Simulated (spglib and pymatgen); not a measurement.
Simulated powder pattern, Fe Kα, λ = 1.93735 Å (kinematic, ideal powder, no thermal factors, no anomalous dispersion; the 14 strongest lines at most, above 1 %, up to 2θ = 90°):

```
2θ (°)  I/Imax (%)
------  ----------
23.26          100
25.62           23
26.79           40
30.03           30
34.87           20
40.79           11
45.86           13
45.89           27
55.86           25
55.91           50
61.34          9.1
74.79          9.1
82.67           15
83.34           15
```

**Question.** Pick the candidate that matches the pattern.
A. Li3Fe2CoO6, C2/m (No. 12), a = 5.0745 Å, b = 8.7913 Å, c = 5.1455 Å, α = γ = 90.00°, β = 109.10°
B. Li3Mn2CoO6, C2 (No. 5), a = 5.2523 Å, b = 8.7476 Å, c = 5.2393 Å, α = γ = 90.00°, β = 112.05°
C. Li3Fe2CoO6, C2/m (No. 12), a = 12.9056 Å, b = 2.9335 Å, c = 5.9175 Å, α = γ = 90.00°, β = 104.29°
D. Li4CoRuO6, C2 (No. 5), a = 5.0476 Å, b = 8.7387 Å, c = 5.0927 Å, α = γ = 90.00°, β = 109.35°

**Answer.** D, Li4CoRuO6, C2 (No. 5), a = 5.0476 Å, b = 8.7387 Å, c = 5.0927 Å, α = γ = 90.00°, β = 109.35°

Other candidates: Li3Fe2CoO6, DFT-relaxed, Materials Project mp-761592; Li3Mn2CoO6, DFT-relaxed, Materials Project mp-1304294; Li3Fe2CoO6, DFT-relaxed, Materials Project mp-1222513.

The structure is the DFT-relaxed one (GGA, GGA+U or r2SCAN) of Materials Project entry mp-1222544. Worked out with spglib and pymatgen to 0.01 Å.
